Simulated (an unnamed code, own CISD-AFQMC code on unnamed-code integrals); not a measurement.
H2Al, SMILES `[AlH2-]` (excited triplet) (charge -1, multiplicity 3). This triplet is an excited state, 0.59 eV above the relaxed singlet at the level composite: frozen-core CCSD(T) with HF/aug-cc-pV5Z and the correlation energy extrapolated as X^-3 from aug-cc-pVQZ and aug-cc-pV5Z, plus CCSDT(Q) minus CCSD(T) in aug-cc-pVTZ // B3LYP-D3(BJ)/def2-TZVPD (unnamed code).

Z-matrix (Å, degrees):
```
Al
H 1 1.6262
H 1 1.6265 2 117.73
```
Charge -1, spin multiplicity 3.

Frozen-core energies in aug-cc-pVDZ from the unnamed code at a geometry from B3LYP-D3(BJ)/def2-TZVPD; the HF reference has <S^2> = 2.00 and the T1 diagnostic is 0.020.

```json
[
 {"level": "HF", "energy (Ha)": "-243.02867"},
 {"level": "MP2", "energy (Ha)": "-243.09771"},
 {"level": "CCSD", "energy (Ha)": "-243.11993"}
]
```

### Question
Estimate the energies of CCSD(T), CCSDT, CCSDT(Q), phaseless AFQMC, CISD trial (own CISD-AFQMC code on the unnamed code integrals; ±0.11 mHa) and CCSDTQ, and give each level's difference from CCSDTQ.

### Answer

```
level                                                                             energy (Ha)  difference from CCSDTQ (mHa)
--------------------------------------------------------------------------------  -----------  ----------------------------
MP2                                                                                -243.09771                         25.17
CCSD                                                                               -243.11993                          2.95
CCSD(T)                                                                            -243.12206                          0.82
CCSDT                                                                              -243.12282                          0.06
CCSDT(Q)                                                                           -243.12287                          0.01
phaseless AFQMC, CISD trial (own CISD-AFQMC code on the unnamed code integrals; ±0.11 mHa)   -243.12277                          0.11
CCSDTQ                                                                             -243.12288                          0.00
```
